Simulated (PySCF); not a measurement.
Gas-phase reaction: NH3 + HSiNH2 → SiH2(NH2)2

Computed with PySCF and rigid-rotor harmonic-oscillator thermochemistry at 1 bar. † marks an energy on the PBE0/def2-TZVP geometry and frequencies; other levels use their own. CCSD(T) freezes the core. 6-31G* has spherical d functions here. All species are closed-shell singlets. B3LYP is the form with VWN-RPA correlation. No R ln 2 is added for the mirror-image form of SiH2(NH2)2. HSiNH2, SiH2(NH2)2: computed as isolated molecules; such fragments, hydroxides, amides, oligomers or adducts are transient or little studied in the gas. CCSD(T) isn't extrapolated to the basis-set limit; its ΔH°(298 K) is -189.5 kJ in def2-SVP and -210.6 kJ in def2-TZVPP. The harmonic model lacks anharmonicity and excited electronic states, which grow with temperature; levels with a mode under 35 cm⁻¹ are left out. Internal rotation in HSiNH2, SiH2(NH2)2 is treated as a harmonic vibration of one conformer, which makes the entropy rough.

```tsv
level	ΔE electronic, kJ	ΔH°(298 K), kJ	ΔS°(298 K), J/K	ΔG°(1400 K), kJ
B3LYP/6-31G*	-192	-192	-150	3
BLYP/def2-TZVP†	-181	-182	-148	11
CCSD(T)/def2-SVP†	-189	-190	-148	3
HF/6-31G*	-207	-208	-150	-12
PBE0/def2-QZVP†	-214	-215	-148	-23
ωB97M-V/def2-TZVP†	-213	-214	-148	-21
```
ΔH° is lowest at PBE0/def2-QZVP† and highest at BLYP/def2-TZVP†. No reference value is set beside these.
